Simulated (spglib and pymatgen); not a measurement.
Space group Pm-3m (No. 221); a = b = c = 4.2197 Å, α = β = γ = 90.00°

```tsv
atom	site	symmetry	x	y	z
Ba	1a	m-3m	0.0000	0.0000	0.0000
Sc	1b	m-3m	0.5000	0.5000	0.5000
O	3c	4/mm.m	0.0000	0.5000	0.5000
```

**Question.** Expand the sites to the full conventional cell.

**Answer.** 5 atoms, in fractional coordinates:

```
atom       x       y       z
----  ------  ------  ------
Ba    0.0000  0.0000  0.0000
Sc    0.5000  0.5000  0.5000
O     0.0000  0.5000  0.5000
O     0.5000  0.0000  0.5000
O     0.5000  0.5000  0.0000
```

The structure is the DFT-relaxed one (GGA, GGA+U or r2SCAN) of Materials Project entry mp-1183289. (spglib and pymatgen; tolerance 0.01 Å.)
